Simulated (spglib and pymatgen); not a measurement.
**DyH₂ in Fm-3m**

Space group Fm-3m (No. 225); a = b = c = 5.1791 Å, α = β = γ = 90.00°

```json
[
 {"atom": "Dy", "site": "4a", "symmetry": "m-3m", "x": "0.0000", "y": "0.0000", "z": "0.0000"},
 {"atom": "H", "site": "8c", "symmetry": "-43m", "x": "0.2500", "y": "0.2500", "z": "0.2500"}
]
```

**Question.** Decompose the zone-centre vibrations into irreducible representations and say which are IR or Raman active.

**Answer.** Point group m-3m, 3 atoms in the primitive cell, 9 modes. Γ = T2g + 2T1u. Acoustic: T1u. IR active: T1u. Raman active: T2g. Silent: none. (Labels as in phonopy's character tables, standard setting.)

Coordinates from mp-24151 of the Materials Project (computed, not measured). By spglib and pymatgen, symprec 0.01 Å.
